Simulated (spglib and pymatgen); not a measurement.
## Sr₂Mg in Cmcm

```cif
data_Mg4Sr8
_chemical_formula_sum 'Sr8 Mg4'
_space_group_name_H-M_alt 'Cmcm'
_space_group_IT_number 63
_space_group_name_Hall '-C 2c 2'
_cell_length_a 13.80079
_cell_length_b 6.10038
_cell_length_c 6.09682
_cell_angle_alpha 90.000
_cell_angle_beta 90.000
_cell_angle_gamma 90.000
loop_
_atom_site_label
_atom_site_type_symbol
_atom_site_symmetry_multiplicity
_atom_site_Wyckoff_symbol
_atom_site_fract_x
_atom_site_fract_y
_atom_site_fract_z
_atom_site_occupancy
Sr1 Sr 8 g 0.14303 0.24674 0.25000 1
Mg1 Mg 4 c 0.00000 0.73481 0.25000 1
```

**Question.** How many optical modes are there at Γ, of which symmetry, and which show in IR and Raman spectra?

**Answer.** Point group mmm, 6 atoms in the primitive cell, 18 modes. Γ = 3Ag + 3B1g + B2g + 2B3g + Au + 2B1u + 3B2u + 3B3u. Acoustic: B1u + B2u + B3u. IR active: B1u + 2B2u + 2B3u. Raman active: 3Ag + 3B1g + B2g + 2B3g. Silent: Au. (Labels as in phonopy's character tables, standard setting.)

Structure: Materials Project mp-1397279, relaxed with DFT. By spglib and pymatgen, symprec 0.01 Å.
